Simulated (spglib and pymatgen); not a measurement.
LiHSO4: one structure

This cell was written in a non-standard basis with a shifted origin.

```cif
data_H4Li4O16S4
_chemical_formula_sum 'H4 Li4 O16 S4'
_space_group_name_H-M_alt 'P 1'
_space_group_IT_number 1
_cell_length_a 8.55969
_cell_length_b 5.34148
_cell_length_c 11.29776
_cell_angle_alpha 90.115
_cell_angle_beta 40.743
_cell_angle_gamma 90.152
loop_
_space_group_symop_operation_xyz
  'x, y, z'
loop_
_atom_site_label
_atom_site_type_symbol
_atom_site_fract_x
_atom_site_fract_y
_atom_site_fract_z
_atom_site_occupancy
H1 H 0.33373 0.51595 0.94471 1
H2 H 0.10977 0.25787 0.71971 1
H3 H 0.88477 0.25787 0.44471 1
H4 H 0.55873 0.51595 0.21971 1
Li1 Li 0.02279 0.87477 0.52856 1
Li2 Li 0.02801 0.89905 0.02856 1
Li3 Li 0.41549 0.87477 0.63586 1
Li4 Li 0.42071 0.89905 0.13586 1
O1 O 0.49774 0.45800 0.82387 1
O2 O 0.37197 0.12802 0.53368 1
O3 O 0.94576 0.31582 0.84055 1
O4 O 0.08800 0.71744 0.83994 1
O5 O 0.73433 0.08440 0.20620 1
O6 O 0.96119 0.68942 0.70620 1
O7 O 0.10346 0.71744 0.32448 1
O8 O 0.70917 0.68942 0.45822 1
O9 O 0.07153 0.64580 0.13074 1
O10 O 0.34004 0.05638 0.33994 1
O11 O 0.35550 0.05638 0.82448 1
O12 O 0.48106 0.45800 0.34055 1
O13 O 0.66859 0.64580 0.03368 1
O14 O 0.96244 0.31582 0.32387 1
O15 O 0.77491 0.12802 0.63074 1
O16 O 0.48231 0.08440 0.95822 1
S1 S 0.52526 0.16535 0.81331 1
S2 S 0.48746 0.16535 0.35111 1
S3 S 0.91824 0.60847 0.85111 1
S4 S 0.95604 0.60847 0.31331 1
```

### Question
Find the space group, the conventional cell and the occupied Wyckoff positions.

### Answer
Monoclinic, point group 2/m, Pearson symbol mP28; the primitive cell holds 28 atoms. Sites, in one of the equivalent choices of origin:

Space group P2₁/c (No. 14); a = 5.3415 Å, b = 7.3737 Å, c = 8.5597 Å, α = 90.00°, β = 90.15°, γ = 90.00°

| atom | site | symmetry | x | y | z |
|---|---|---|---|---|---|
| Li | 4e | 1 | 0.5121 | 0.3036 | 0.0026 |
| H | 4e | 1 | 0.1290 | 0.3875 | 0.2245 |
| S | 4e | 1 | 0.2216 | 0.0189 | 0.2154 |
| O | 4e | 1 | 0.3305 | 0.0077 | 0.3740 |
| O | 4e | 1 | 0.2589 | 0.2015 | 0.1483 |
| O | 4e | 1 | 0.3025 | 0.8740 | 0.1134 |
| O | 4e | 1 | 0.0711 | 0.5083 | 0.2677 |

Coordinates from mp-643458 of the Materials Project (computed, not measured). Worked out with spglib and pymatgen to 0.01 Å.
